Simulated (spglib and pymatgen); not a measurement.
K2Te3: one structure

```
CELL_PARAMETERS angstrom
     16.04230     0.00000     0.00000
      0.00000    10.22366     0.00000
      0.00000     0.00000     4.66032
ATOMIC_POSITIONS crystal
  K  0.37698 0.97108 0.72063
  K  0.62302 0.02892 0.27937
  K  0.12302 0.02892 0.22063
  K  0.87698 0.97108 0.77937
  K  0.87698 0.52892 0.77937
  K  0.12302 0.47108 0.22063
  K  0.62302 0.47108 0.27937
  K  0.37698 0.52892 0.72063
  Te 0.48267 0.75000 0.19076
  Te 0.51733 0.25000 0.80924
  Te 0.01733 0.25000 0.69076
  Te 0.98267 0.75000 0.30924
  Te 0.26037 0.75000 0.29677
  Te 0.73963 0.25000 0.70323
  Te 0.23963 0.25000 0.79677
  Te 0.76037 0.75000 0.20323
  Te 0.12289 0.75000 0.68325
  Te 0.87711 0.25000 0.31675
  Te 0.37711 0.25000 0.18325
  Te 0.62289 0.75000 0.81675
```

### Question
Write the same structure as an XYZ file.

### Answer

```xyz
20
Lattice="16.0423 0.0000 0.0000 0.0000 10.2237 0.0000 0.0000 0.0000 4.6603" Properties=species:S:1:pos:R:3 pbc="T T T"
K      6.0476     9.9280     3.3584
K      9.9947     0.2957     1.3020
K      1.9735     0.2957     1.0282
K     14.0688     9.9280     3.6321
K     14.0688     5.4075     3.6321
K      1.9735     4.8162     1.0282
K      9.9947     4.8162     1.3020
K      6.0476     5.4075     3.3584
Te     7.7431     7.6677     0.8890
Te     8.2992     2.5559     3.7713
Te     0.2780     2.5559     3.2192
Te    15.7643     7.6677     1.4412
Te     4.1769     7.6677     1.3830
Te    11.8654     2.5559     3.2773
Te     3.8442     2.5559     3.7132
Te    12.1981     7.6677     0.9471
Te     1.9714     7.6677     3.1842
Te    14.0709     2.5559     1.4762
Te     6.0497     2.5559     0.8540
Te     9.9926     7.6677     3.8063
```

The structure is the DFT-relaxed one (GGA, GGA+U or r2SCAN) of Materials Project entry mp-7289. Worked out with spglib and pymatgen to 0.01 Å.
